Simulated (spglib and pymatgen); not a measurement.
Simulated powder pattern, Cu Kα1, λ = 1.54056 Å (kinematic, ideal powder, no thermal factors, no anomalous dispersion; the 14 strongest lines at most, above 1 %, up to 2θ = 90°):

| 2θ (°) | I/Imax (%) |
|---|---|
| 14.03 | 38 |
| 14.11 | 33 |
| 14.14 | 30 |
| 19.73 | 70 |
| 19.76 | 73 |
| 19.89 | 79 |
| 20.17 | 100 |
| 20.18 | 50 |
| 23.43 | 27 |
| 23.54 | 26 |
| 28.27 | 50 |
| 28.45 | 48 |
| 28.50 | 48 |
| 35.32 | 39 |

To which candidate does the pattern belong?
A. PNO, Cc (No. 9), a = 6.5560 Å, b = 6.5722 Å, c = 4.6200 Å, α = γ = 90.00°, β = 130.96°
B. LiNbO3, P2₁/c (No. 14), a = 6.1867 Å, b = 8.2658 Å, c = 9.5093 Å, α = γ = 90.00°, β = 90.06°
C. Nb2(PO4)3, P-1 (No. 2), a = 8.7941 Å, b = 8.7972 Å, c = 8.9254 Å, α = 90.11°, β = 118.99°, γ = 119.98°
D. Nb2Co4P3, P-62m (No. 189), a = b = 11.9182 Å, c = 3.6072 Å, α = β = 90.00°, γ = 120.00°

C, Nb2(PO4)3, P-1 (No. 2), a = 8.7941 Å, b = 8.7972 Å, c = 8.9254 Å, α = 90.11°, β = 118.99°, γ = 119.98°

Other candidates: Nb2Co4P3, DFT-relaxed, Materials Project mp-1200248; LiNbO3, DFT-relaxed, Materials Project mp-1196213; PNO, DFT-relaxed, Materials Project mp-36066.

Structure: Materials Project mp-540332, relaxed with DFT. By spglib and pymatgen, symprec 0.01 Å.
